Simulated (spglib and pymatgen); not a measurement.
Simulated powder pattern, Fe Kα, λ = 1.93735 Å (kinematic, ideal powder, no thermal factors, no anomalous dispersion; the 14 strongest lines at most, above 1 %, up to 2θ = 90°):

```
2θ (°)  I/Imax (%)
------  ----------
12.52           41
25.20           12
35.11           21
39.60           35
43.70           27
45.53           15
47.41           11
51.12          100
51.73           17
54.44           41
55.13           21
83.93           11
88.35           25
89.39           24
```

Task: Pick the candidate that matches the pattern.
A. Ta4FeP, P4/mcc (No. 124), a = b = 6.1075 Å, c = 5.0959 Å, α = β = γ = 90.00°
B. Ta9(FeS3)2, P-62m (No. 189), a = b = 10.2518 Å, c = 3.2921 Å, α = β = 90.00°, γ = 120.00°
C. Yb(FeSi)2, I4/mmm (No. 139), a = b = 3.9793 Å, c = 9.4855 Å, α = β = γ = 90.00°
D. Ta4Fe4Si7, I4/mmm (No. 139), a = b = 12.5604 Å, c = 5.0068 Å, α = β = γ = 90.00°

Result: D, Ta4Fe4Si7, I4/mmm (No. 139), a = b = 12.5604 Å, c = 5.0068 Å, α = β = γ = 90.00°

Other candidates: Ta4FeP, DFT-relaxed, Materials Project mp-22444; Yb(FeSi)2, DFT-relaxed, Materials Project mp-2866; Ta9(FeS3)2, DFT-relaxed, Materials Project mp-615821.

Coordinates from mp-1193899 of the Materials Project (computed, not measured). (spglib and pymatgen; tolerance 0.01 Å.)
